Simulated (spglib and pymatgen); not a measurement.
Space group Cmcm (No. 63); a = 4.052 Å, b = 10.383 Å, c = 13.446 Å, α = β = γ = 90.00°

```tsv
atom	site	symmetry	x	y	z
Tm	4c	m2m	0.0000	0.6375	0.2500
Tm	8f	m..	0.0000	0.0790	0.6124
Fe	8f	m..	0.0000	0.2143	0.0810
Si	4c	m2m	0.0000	0.3275	0.2500
Si	8f	m..	0.0000	0.6239	0.0396
```

Task: How many optical modes are there at Γ, of which symmetry, and which show in IR and Raman spectra?

Result: Point group mmm, 16 atoms in the primitive cell, 48 modes. Γ = 8Ag + 5B1g + 3B2g + 8B3g + 3Au + 8B1u + 8B2u + 5B3u. Acoustic: B1u + B2u + B3u. IR active: 7B1u + 7B2u + 4B3u. Raman active: 8Ag + 5B1g + 3B2g + 8B3g. Silent: 3Au. (Labels as in phonopy's character tables, standard setting.)

Structure: Materials Project mp-1207959, relaxed with DFT. Analysis: spglib and pymatgen, 0.01 Å.
